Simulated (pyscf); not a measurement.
Four-centre exchange: HO–Ti(OH)(OH)–OH (SMILES [OH][Ti]([OH])([OH])[OH]) + H₃C–OH (SMILES CO) -> H₃C–O–Ti(OH)(OH)–OH (SMILES C[O][Ti]([OH])([OH])[OH]) + H₂O (SMILES O)

Gas phase, singlet surface, charge 0. Bonds broken: Ti1–O2, O11–H15. Bonds formed: Ti1–O11, O2–H15. Structures and frequencies: ωB97X-D3(BJ)/def2-SVP in PySCF.

Transition state (Å):

```xyz
15

Ti    -1.2892    -0.0777    -0.0903
O     -1.9215     1.4170     1.1319
O     -0.1180    -0.7663    -1.2689
O     -2.7359     0.1631    -1.1362
O     -1.4496    -1.4620     1.0205
H     -2.6909     1.9132     0.8286
H      0.5480    -0.2910    -1.7757
H     -2.8649    -0.3434    -1.9453
H     -1.0405    -2.3188     0.8545
C      1.4223     1.2100     0.7443
O      0.1279     1.3940     0.2279
H      1.4021     0.9525     1.8189
H      2.0239     2.1265     0.6159
H      1.9210     0.3864     0.2050
H     -0.7803     1.7861     0.8552
```

One imaginary mode, 900i cm⁻¹; descent along it reached the two sides named, in the forms told below.

```json
[
 {"bond": "Ti1–O2", "change": "breaks", "reactant side (Å)": "1.847", "saddle": "2.032", "product side": "2.301"},
 {"bond": "O11–H15", "change": "breaks", "reactant side (Å)": "0.973", "saddle": "1.171", "product side": "2.185"},
 {"bond": "Ti1–O11", "change": "forms", "reactant side (Å)": "2.375", "saddle": "2.068", "product side": "1.824"},
 {"bond": "O2–H15", "change": "forms", "reactant side (Å)": "1.927", "saddle": "1.231", "product side": "0.969"}
]
```

Electronic energies relative to the separated reactants (kcal/mol):

| level | barrier | reaction energy | reverse barrier |
|---|---|---|---|
| ωB97X-D3(BJ)/def2-TZVP | 1.4 | -2.2 | 3.5 |
| PBE/def2-TZVP | 1.7 | -1.8 | 3.4 |
| r²SCAN/def2-TZVP | -0.7 | -2.0 | 1.3 |
| B3LYP-D3(BJ)/def2-TZVP | 1.6 | -2.7 | 4.3 |
| PBE0-D3(BJ)/def2-TZVP | 0.9 | -2.2 | 3.1 |
| M06-2X/def2-TZVP | -0.6 | -1.8 | 1.1 |
| ωB97M-D3(BJ)/def2-TZVP | 3.0 | -1.5 | 4.5 |
| HF/def2-TZVP | 16.4 | -0.9 | 17.3 |

With ωB97M-D3(BJ)/def2-TZVP energies and thermal terms (ideal gas, 1 atm, RRHO with modes under 100 cm⁻¹ raised to 100, one conformer, R ln 2 for chiral ones without a mode under 150 cm⁻¹), in kcal/mol:

| T (K) | ΔH‡ | ΔG‡ | ΔH | ΔG |
|---|---|---|---|---|
| 298 | 1.9 | 14.4 | -1.6 | -1.6 |
| 600 | 2.0 | 27.1 | -1.4 | -1.7 |
| 900 | 2.6 | 39.5 | -1.4 | -1.9 |
| 1200 | 3.4 | 51.7 | -1.4 | -2.0 |

On the reactant side the descent ends in an adduct with a O–Ti contact (not fully relaxed), 13.3 kcal/mol under the separated species and 14.6 kcal/mol under the saddle at ωB97X-D3(BJ)/def2-TZVP. On the product side the descent ends in an adduct with a O–Ti contact, 9.9 kcal/mol under the separated species and 13.4 kcal/mol under the saddle at ωB97X-D3(BJ)/def2-TZVP. At r²SCAN, M06-2X the saddle lies under the separated reactants, which points to a path from their complex (located at ωB97X-D3(BJ) alone). What is counted as formed (O–Ti) is already present as a longer contact in the reactant adduct; forming that adduct is a step of its own. What is counted as broken (O–Ti) persists as a longer contact in the product adduct; parting that adduct is a step of its own. This is the saddle that the search found; another between the same sides may lie lower.
